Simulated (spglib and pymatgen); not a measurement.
## InGa2N3: a form to analyse

Here is the system:

```xyz
12
Lattice="5.0043 -2.8865 0.0000 5.0043 2.8865 0.0000 0.0000 0.0000 5.3903" Properties=species:S:1:pos:R:3 pbc="T T T"
In     5.0043     1.0088     2.6396
In     5.0043    -1.0088     5.3348
Ga     1.7062     0.9432     2.6552
Ga     8.3025    -0.9432     5.3503
Ga     8.3025     0.9432     2.6552
Ga     1.7062    -0.9432     5.3503
N      1.8041     0.8858     4.6296
N      8.2046    -0.8858     1.9345
N      8.2046     0.8858     4.6296
N      1.8041    -0.8858     1.9345
N      5.0043     1.1117     4.8264
N      5.0043    -1.1117     2.1313
```

**Question.** Find the space group, the conventional cell and the occupied Wyckoff positions.

**Answer.** Orthorhombic, point group mm2, Pearson symbol oS24; the primitive cell holds 12 atoms. Sites, in one of the equivalent choices of origin:

Space group Cmc2₁ (No. 36); a = 10.009 Å, b = 5.773 Å, c = 5.390 Å, α = β = γ = 90.00°

```csv
atom,site,symmetry,x,y,z
In,4a,m..,0.0000,0.3253,0.4897
Ga,8b,1,0.3295,0.3366,0.4926
N,8b,1,0.1803,0.1534,0.3589
N,4a,m..,0.0000,0.6926,0.3954
```

The structure is the DFT-relaxed one (GGA, GGA+U or r2SCAN) of Materials Project entry mp-1246567. Worked out with spglib and pymatgen to 0.01 Å.
